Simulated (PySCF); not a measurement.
Gas-phase reaction: SbCl₃ + 3 H₂ → SbH₃ + 3 HCl

Method: PySCF energies (xtb for GFN2) plus ideal-gas RRHO corrections (1 bar). † marks an energy on the PBE0/def2-TZVP geometry and frequencies; other levels use their own. MP2 freezes the core. All species are closed-shell singlets. Sb: scalar-relativistic def2 core potential, no spin-orbit coupling. MP2 isn't extrapolated to the basis-set limit; its ΔH°(298 K) is 122.5 kJ in def2-SVP and 172.4 kJ in def2-TZVPP. The harmonic model lacks anharmonicity and excited electronic states, which grow with temperature; levels with a mode under 35 cm⁻¹ are left out. Soft modes under 120 cm⁻¹ make the harmonic entropy rough for SbCl₃.

```
level               ΔE electronic, kJ  ΔH°(298 K), kJ  ΔS°(298 K), J/K  ΔG°(800 K), kJ
------------------  -----------------  --------------  ---------------  --------------
BLYP/def2-TZVP†                   185             193               62             152
GFN2-xTB                          267             274               52             241
HF/def2-TZVP†                     122             131               62              90
M06-2X/def2-TZVP†                 211             220               62             179
MP2/def2-TZVPP†                   164             172               62             131
PBE/def2-SVP                      160             167               58             130
PBE0/def2-QZVP†                   155             163               62             122
PBE0/def2-TZVP                    159             168               62             127
ωB97M-V/def2-TZVP†                167             176               62             134
ωB97X-V/def2-TZVP†                164             173               62             132
```
ΔH° is lowest at HF/def2-TZVP† and highest at GFN2-xTB. No reference value is set beside these.
